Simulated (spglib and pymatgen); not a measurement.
Here is the system:

```
CELL_PARAMETERS angstrom
      7.18897     0.00000     0.00000
     -3.59366     6.22732     0.00000
     -1.20387    -2.06919    13.63945
ATOMIC_POSITIONS crystal
  Sc 0.00000 0.00000 0.00000
  Sc 0.67060 0.33530 0.99990
  Sc 0.32940 0.66470 0.00010
  Sc 0.08250 0.74950 0.24640
  Sc 0.91750 0.25050 0.75360
  Sc 0.16980 0.83610 0.50890
  Sc 0.83020 0.16390 0.49110
  Sc 0.50000 0.50000 0.50000
  Te 0.13110 0.12100 0.37600
  Te 0.86890 0.87900 0.62400
  Te 0.29040 0.29160 0.87610
  Te 0.70960 0.70840 0.12390
  Te 0.79680 0.46910 0.37580
  Te 0.20320 0.53090 0.62420
  Te 0.95850 0.62420 0.87430
  Te 0.04150 0.37580 0.12570
  Te 0.44900 0.78630 0.37590
  Te 0.55100 0.21370 0.62410
  Te 0.62610 0.95970 0.87620
  Te 0.37390 0.04030 0.12380
```

### Question
Determine the space group and list the independent atoms.

### Answer
Triclinic, point group -1, Pearson symbol aP20; the primitive cell holds 20 atoms. Sites, in one of the equivalent choices of origin:

Space group P-1 (No. 2); a = 7.1890 Å, b = 7.1898 Å, c = 13.8479 Å, α = 94.93°, β = 94.99°, γ = 119.99°

| atom | site | symmetry | x | y | z |
|---|---|---|---|---|---|
| Sc | 1a | -1 | 0.0000 | 0.0000 | 0.0000 |
| Sc | 2i | 1 | 0.3294 | 0.6647 | 0.0001 |
| Sc | 2i | 1 | 0.0825 | 0.7495 | 0.2464 |
| Sc | 2i | 1 | 0.8302 | 0.1639 | 0.4911 |
| Sc | 1h | -1 | 0.5000 | 0.5000 | 0.5000 |
| Te | 2i | 1 | 0.1311 | 0.1210 | 0.3760 |
| Te | 2i | 1 | 0.2904 | 0.2916 | 0.8761 |
| Te | 2i | 1 | 0.2032 | 0.5309 | 0.6242 |
| Te | 2i | 1 | 0.0415 | 0.3758 | 0.1257 |
| Te | 2i | 1 | 0.5510 | 0.2137 | 0.6241 |
| Te | 2i | 1 | 0.3739 | 0.0403 | 0.1238 |

Structure: Materials Project mp-685069, relaxed with DFT. By spglib and pymatgen, symprec 0.01 Å.
